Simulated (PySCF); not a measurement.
Gas-phase reaction: 4 GeHF3 + Ge2H6 + H2O ⇌ 6 GeH2F2 + O

Method: PySCF energies plus ideal-gas RRHO corrections (1 bar). † marks an energy on the PBE0/def2-TZVP geometry and frequencies; other levels use their own. Open shells (unrestricted): O (multiplicity 3); the rest are closed-shell singlets. Spin-orbit splitting is ignored; it lowers the true energy and changes the entropy of O. Ge: all electrons, no relativistic terms. GeHF3, GeH2F2: computed as isolated molecules; such fragments, hydroxides, amides, oligomers or adducts are transient or little studied in the gas.

HF/def2-TZVP† gives ΔH°(298 K) = 282 kJ.

**Question.** What do PBE/def2-SVP, BLYP/def2-TZVP†, M06-2X/def2-TZVP† give?

**Answer.** PBE/def2-SVP: 540 kJ; BLYP/def2-TZVP†: 503 kJ; M06-2X/def2-TZVP†: 521 kJ. For scale, ΔH°(298 K) is 282 kJ at this level, 524 kJ at ωB97M-V/def2-TZVP†, and runs from 260 to 665 kJ over the 19 levels computed.
